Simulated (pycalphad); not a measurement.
Effect of Sn content in Al-Zn-Sn

CALPHAD calculation (pycalphad, COST 507 light-alloy database (1999)), 1 atm. These are 1990s assessments: newer ones move some temperatures and phases. Phase fractions are per mole of atoms.

```json
[
 {"alloy": "Al-1.07Zn-0.19Sn (at.%)", "liquidus (K)": "928", "first solid": "FCC_A1", "solidus (K)": "495", "phases at 540 K": "FCC_A1 1.00, LIQUID under 0.01"},
 {"alloy": "Al-1.07Zn-0.29Sn (at.%)", "liquidus (K)": "927", "first solid": "FCC_A1", "solidus (K)": "495", "phases at 540 K": "FCC_A1 1.00, LIQUID under 0.01"},
 {"alloy": "Al-1.07Zn-0.38Sn (at.%)", "liquidus (K)": "927", "first solid": "FCC_A1", "solidus (K)": "495", "phases at 540 K": "FCC_A1 1.00, LIQUID under 0.01"},
 {"alloy": "Al-1.07Zn-0.76Sn (at.%)", "liquidus (K)": "925", "first solid": "FCC_A1", "solidus (K)": "495", "phases at 540 K": "FCC_A1 0.99, LIQUID 0.01"},
 {"alloy": "Al-1.07Zn-1.52Sn (at.%)", "liquidus (K)": "920", "first solid": "FCC_A1", "solidus (K)": "495", "phases at 540 K": "FCC_A1 0.98, LIQUID 0.02"}
]
```

FCC_A1 is fcc.
